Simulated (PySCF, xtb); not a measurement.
FH₃MoN₂S, SMILES [F][Mo](=[NH])([NH2])=[S], multiplicity 1. Other conformers were not sampled.

Harmonic wavenumbers (cm⁻¹) from xtb with GFN2-xTB at its own minimum, in rising order: 156, 164, 177, 192, 207, 345, 446, 510, 528, 572, 578, 618, 657, 1003, 1446, 3271, 3307, 3414.

Task: What does PySCF 2.14.0 with PBE-D3(BJ)/def2-SVP give at its own minimum? (Estimate from the structure and the level; the computed values follow.)

Result: 177, 189, 199, 230, 250, 396, 470, 507, 550, 580, 660, 667, 729, 979, 1449, 3464, 3491, 3572. Paired by order, the mean absolute difference is 57 cm⁻¹ and the zero-point energies are 25.1 and 26.5 kcal/mol.
